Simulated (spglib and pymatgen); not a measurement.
# Eu(CdP)$_{2}$ in P-3m1

Space group P-3m1 (No. 164); a = b = 4.340 Å, c = 7.133 Å, α = β = 90.00°, γ = 120.00°

```csv
atom,site,symmetry,x,y,z
Eu,1a,-3m.,0.0000,0.0000,0.0000
Cd,2d,3m.,0.6667,0.3333,0.3616
P,2d,3m.,0.3333,0.6667,0.2470
```

**Question.** Generate every atomic position in the conventional cell.

**Answer.** 5 atoms, in fractional coordinates:

| atom | x | y | z |
|---|---|---|---|
| Eu | 0.0000 | 0.0000 | 0.0000 |
| Cd | 0.3333 | 0.6667 | 0.6384 |
| Cd | 0.6667 | 0.3333 | 0.3616 |
| P | 0.3333 | 0.6667 | 0.2470 |
| P | 0.6667 | 0.3333 | 0.7530 |

Structure: Materials Project mp-22609, relaxed with DFT. Analysis: spglib and pymatgen, 0.01 Å.
